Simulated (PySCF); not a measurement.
Gas-phase reaction: 2 BHCl₂ + 2 B ⇌ 4 BCl + H₂

Energies from PySCF, thermal terms from the rigid-rotor harmonic-oscillator model, ideal gas at 1 bar. † marks an energy on the PBE0/def2-TZVP geometry and frequencies; other levels use their own. 6-31G* has spherical d functions here. Open shells (unrestricted): B (multiplicity 2, electronic degeneracy 6); the rest are closed-shell singlets. Spin-orbit splitting is ignored; it lowers the true energy and changes the entropy of B. B3LYP is the form with VWN-RPA correlation. The harmonic model lacks anharmonicity and excited electronic states, which grow with temperature; levels with a mode under 35 cm⁻¹ are left out.

ΔH° and ΔS° at 298 K: B3LYP/def2-TZVP† 105 kJ, 140 J/K; HF/6-31G* 240 kJ, 142 J/K; HF/def2-TZVP† 208 kJ, 140 J/K.

Problem. With the heat capacities included, give log10 K (1 bar) at 500, 600, 1000, 1200, 2000 K from B3LYP/def2-TZVP†, HF/6-31G*, HF/def2-TZVP†.

Solution. 
```
T (K)  B3LYP/def2-TZVP†  HF/6-31G*  HF/def2-TZVP†
-----  ----------------  ---------  -------------
500                -3.6      -17.6          -14.3
600                -1.7      -13.4          -10.7
1000                2.0       -4.9           -3.4
1200                2.8       -2.9           -1.6
2000                4.5        1.2            1.8
```
